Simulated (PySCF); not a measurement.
Gas-phase reaction: 2 Si2H5 + Cl2 = 2 SiHCl + 2 SiH4

Method: PySCF energies plus ideal-gas RRHO corrections (1 bar). † marks an energy on the PBE0/def2-TZVP geometry and frequencies. MP2 and CCSD(T) freeze the core. Open shells (unrestricted): Si2H5 (multiplicity 2); the rest are closed-shell singlets. Si2H5, SiHCl: computed as isolated molecules; such fragments, hydroxides, amides, oligomers or adducts are transient or little studied in the gas. MP2 isn't extrapolated to the basis-set limit; its ΔH°(298 K) is -279.0 kJ in def2-SVP and -279.5 kJ in def2-TZVPP. CCSD(T) isn't extrapolated to the basis-set limit; its ΔH°(298 K) is -287.5 kJ in def2-SVP and -278.6 kJ in def2-TZVPP. The harmonic model lacks anharmonicity and excited electronic states, which grow with temperature; levels with a mode under 35 cm⁻¹ are left out. Internal rotation in Si2H5 is treated as a harmonic vibration of one conformer, which makes the entropy rough.

| level | ΔE electronic, kJ | ΔH°(298 K), kJ | ΔS°(298 K), J/K | ΔG°(2000 K), kJ |
|---|---|---|---|---|
| CCSD(T)/def2-SVP† | -283 | -287 | 105 | -452 |
| MP2/def2-TZVPP† | -275 | -279 | 105 | -444 |
| PBE/def2-TZVP† | -224 | -228 | 105 | -393 |
| PBE0/def2-QZVP† | -221 | -225 | 105 | -390 |
| PBE0/def2-SVP† | -230 | -235 | 105 | -399 |
| r2SCAN/def2-TZVP† | -209 | -213 | 105 | -378 |
| LDA/def2-TZVP† | -213 | -218 | 105 | -383 |
| ωB97X-V/def2-TZVP† | -255 | -260 | 105 | -424 |
ΔH° is lowest at CCSD(T)/def2-SVP† and highest at r2SCAN/def2-TZVP†. No reference value is set beside these.
